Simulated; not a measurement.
Dissociation curve of SMILES O[SiH3] (H4OSi). The O2–H6 bond (O2 also carries Si; H6 carries nothing else) is stretched with both fragments frozen at the PBE0/def2-TZVP optimised geometry.

Computed with FIC MRCISD+Q on CASSCF(2,2)/cc-pVTZ, frozen core.

Question: Relative to R = 0.96 Å, what are the energies at R = 0.77, 0.92, 2.33, 2.85 Å?

Answer: 54.9 mEh at 0.77 Å, 1.4 mEh at 0.92 Å, 188.2 mEh at 2.33 Å, 194.9 mEh at 2.85 Å.
